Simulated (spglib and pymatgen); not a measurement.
## Sr(Cd2Pt)2: a form to analyse

A powder of Sr(Cd₂Pt)₂ is tetragonal.

Simulated powder pattern, Fe Kα, λ = 1.93735 Å (kinematic, ideal powder, no thermal factors, no anomalous dispersion; the 18 strongest lines at most, above 1 %, up to 2θ = 90°):

```json
[
 {"2θ (°)": "19.03", "I/Imax (%)": "13"},
 {"2θ (°)": "27.04", "I/Imax (%)": "32"},
 {"2θ (°)": "31.51", "I/Imax (%)": "16"},
 {"2θ (°)": "38.61", "I/Imax (%)": "23"},
 {"2θ (°)": "39.60", "I/Imax (%)": "57"},
 {"2θ (°)": "43.39", "I/Imax (%)": "18"},
 {"2θ (°)": "46.48", "I/Imax (%)": "44"},
 {"2θ (°)": "50.66", "I/Imax (%)": "100"},
 {"2θ (°)": "51.05", "I/Imax (%)": "38"},
 {"2θ (°)": "56.50", "I/Imax (%)": "12"},
 {"2θ (°)": "57.62", "I/Imax (%)": "31"},
 {"2θ (°)": "58.71", "I/Imax (%)": "8.7"},
 {"2θ (°)": "65.79", "I/Imax (%)": "11"},
 {"2θ (°)": "69.18", "I/Imax (%)": "9.2"},
 {"2θ (°)": "77.05", "I/Imax (%)": "15"},
 {"2θ (°)": "78.66", "I/Imax (%)": "8.9"},
 {"2θ (°)": "80.55", "I/Imax (%)": "25"},
 {"2θ (°)": "83.41", "I/Imax (%)": "9.8"}
]
```

**Question.** Assign Miller indices and find the cell.

**Answer.** Centring P, a = b = 8.2873 Å, c = 4.4960 Å, α = β = γ = 90.00°. Lines: 19.03° (110), 27.04° (200), 31.51° (111), 38.61° (220), 39.60° (211), 43.39° (310), 46.48° (221), 50.66° (311), 51.05° (002), 56.50° (321), 57.62° (410), 58.71° (202), 65.79° (222), 69.18° (312), 77.05° (431)+(501), 78.66° (511), 80.55° (412), 83.41° (521). The structure behind the pattern has space group P4₂/mnm (No. 136); the lines alone need not fix it.

The structure is the DFT-relaxed one (GGA, GGA+U or r2SCAN) of Materials Project entry mp-1104117. By spglib and pymatgen, symprec 0.01 Å.
